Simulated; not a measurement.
Input file for the program: U-r2SCAN/def2-TZVPP on I3Te (SMILES I[Te](I)I). Elements past Kr take the def2 small-core potentials; no spin–orbit coupling.

Input for the program:
```yaml
crystal:
  periodic: [false, false, false]
  atoms:
    - {symbol: Te, position_ang: [-0.00157439, -0.00245866, -0.46763789]}
    - {symbol: I, position_ang: [2.73760226, -0.00841784, 0.14875791]}
    - {symbol: I, position_ang: [-1.35645868, 2.37690414, 0.15228971]}
    - {symbol: I, position_ang: [-1.37956919, -2.36602763, 0.16669027]}
basis:
  gaussian:
    orbitals: def2-TZVPP
hamiltonian:
  xc: {name: r2SCAN}
magnetization: {spin_polarized: true, initial_magnetization: 1}
```

Give the final energy of this run.

-1161.6771 hartree.

How many basis functions does it have, and what does it roughly cost on one machine?

200 functions; roughly 23 core-seconds.
